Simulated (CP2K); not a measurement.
CP2K run on Ge (P-1, 2 atoms in the cell): self-consistent single point.

Method of the run: PBE, GPW, DZVP-MOLOPT-SR-GTH basis, GTH-PBE potentials (GTH_POTENTIALS) (CP2K).

The change in words: atoms moved at random. Reference geometry:
```xyz
2
Lattice="4.0320 0.0000 0.0000 2.0160 3.4918 0.0000 2.0160 1.1639 3.2921" Properties=species:S:1:pos:R:3 pbc="T T T"
Ge     0.0000     0.0000     0.0000
Ge     2.0160     1.1639     0.8230
```

Reference input (self-consistent single point, DFT PBE, GPW, DZVP-MOLOPT-SR-GTH basis, GTH-PBE potentials (GTH_POTENTIALS)): CUTOFF = 400 Ry; REL_CUTOFF = 40 Ry; SMEAR/METHOD = FERMI_DIRAC; ELECTRONIC_TEMPERATURE = 116.05 K; KPOINTS/SCHEME = MONKHORST-PACK 5 5 5; XC_FUNCTIONAL = PBE; Ge/BASIS_SET = DZVP-MOLOPT-SR-GTH-q4; Ge/POTENTIAL = GTH-PBE-q4; METHOD = GPW; EPS_DEFAULT = 1e-10; NGRIDS = 4; SCF_GUESS = ATOMIC. This run's input differs from it in these lines:

```diff
@@ -69,4 +69,4 @@
       SCALED
-      Ge       0.00000000     0.00000000     0.00000000
-      Ge       0.25000000     0.25000000     0.25000000
+      Ge      -0.00929100     0.00865000    -0.01304400
+      Ge       0.25929100     0.24135000     0.26304400
     &END COORD
```

Log, with long lists cut:

```
 SCF WAVEFUNCTION OPTIMIZATION

  Step     Update method      Time    Convergence         Total energy    Change
     1 NoMix/Diag. 0.30E+00      -     0.51433308        -7.9060901514 -7.91E+00
     2 Broy./Diag. 0.30E+00      -     0.00494542        -7.8209420244  8.51E-02
     3 Broy./Diag. 0.30E+00      -     0.01537896        -7.8305857691 -9.64E-03
     4 Broy./Diag. 0.30E+00      -     0.00029533        -7.8526546812 -2.21E-02
     5 Broy./Diag. 0.30E+00      -     0.00039707        -7.8507443431  1.91E-03
     6 Broy./Diag. 0.30E+00      -     0.00002972        -7.8504319310  3.12E-04
     7 Broy./Diag. 0.30E+00      -     0.00002716        -7.8506058208 -1.74E-04
     8 Broy./Diag. 0.30E+00      -     0.00000648        -7.8506778702 -7.20E-05
     9 Broy./Diag. 0.30E+00      -     0.00000053        -7.8506895994 -1.17E-05
  *** SCF run converged in     9 steps ***

  Overlap energy of the core charge distribution:               0.00000002339967
  Self energy of the core charge distribution:                -16.71672840141500
  Core Hamiltonian energy:                                      3.98635086119772
  Hartree energy:                                               7.22465691907779
  Exchange-correlation energy:                                 -2.34496080030734
  Electronic entropic energy:                                  -0.00000820135766
  Fermi energy:                                                 0.16091546331378

  Total energy:                                                -7.85068959940225
  Total energy (extrapolated to T->0):                         -7.85068549872342

   [... lines left out ...]

 STRESS| Analytical stress tensor [bar]
 STRESS|                        x                   y                   z
 STRESS|      x        2.58318595313E+04  -1.95684813832E+04  -1.88580700451E+04
 STRESS|      y       -1.95684813832E+04   1.61254887617E+04   6.09254860751E+03
 STRESS|      z       -1.88580700451E+04   6.09254860751E+03   6.58772161364E+04
 STRESS| 1/3 Trace                                             3.59448548098E+04
```

The run converged in 9 iterations. Against the reference run the free energy goes up by 42.9 meV/atom, the pressure goes from 3.01 to 3.59 GPa and the largest force goes from 0.000 to 1.369 eV/Å.

The starting cell has typed, rounded lattice constants, without a prior relaxation at this level. Its lattice was rescaled by a random factor within 2.5 % of one. For this run, on top of that: atoms moved at random. Values carry the incompleteness of an atom-centred basis. With a pressure of about 4 GPa the cell is away from its equilibrium volume at this level. Forces in this geometry exceed 1 eV/Å.
